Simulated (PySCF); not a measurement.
Gas-phase reaction: C + CH₃C(CH₃)₂CH₃ ⇌ 3 C₂H₄

Energies from PySCF, thermal terms from the rigid-rotor harmonic-oscillator model, ideal gas at 1 bar. Table values come from the NASA 1993 polynomials. † marks an energy on the PBE0/def2-TZVP geometry and frequencies; other levels use their own. MP2 freezes the core. 6-31G* has spherical d functions here. Open shells (unrestricted): C (multiplicity 3, electronic degeneracy 9); the rest are closed-shell singlets. Spin-orbit splitting is ignored; it lowers the true energy and changes the entropy of C. B3LYP is the form with VWN-RPA correlation. MP2 isn't extrapolated to the basis-set limit; its ΔH°(298 K) is -342.2 kJ in def2-SVP and -368.9 kJ in def2-TZVPP. The harmonic model lacks anharmonicity and excited electronic states, which grow with temperature; levels with a mode under 35 cm⁻¹ are left out. Internal rotation in CH₃C(CH₃)₂CH₃ is treated as a harmonic vibration of one conformer, which makes the entropy rough. The table's entry may be an old estimate for CH₃C(CH₃)₂CH₃ (not checked at source).

log10 K (1 bar standard state):

| T (K) | table | B3LYP/6-31G* | B3LYP/def2-TZVP† | HF/def2-TZVP† | MP2/def2-TZVPP† | PBE/def2-SVP |
|---|---|---|---|---|---|---|
| 500 | 51.1 | 50.7 | 55.7 | 38.2 | 48.6 | 53.6 |
| 600 | 44.1 | 43.8 | 48.0 | 33.4 | 42.1 | 46.3 |
| 1200 | 26.5 | 26.5 | 28.5 | 21.2 | 25.5 | 27.7 |
| 1800 | 20.3 | 20.5 | 21.7 | 16.9 | 19.8 | 21.3 |
| 2500 | 16.5 | 16.9 | 17.8 | 14.3 | 16.4 | 17.5 |
Ten kJ in ΔG° is worth 1.04 decades in K at 500 K and 0.21 at 2500 K.
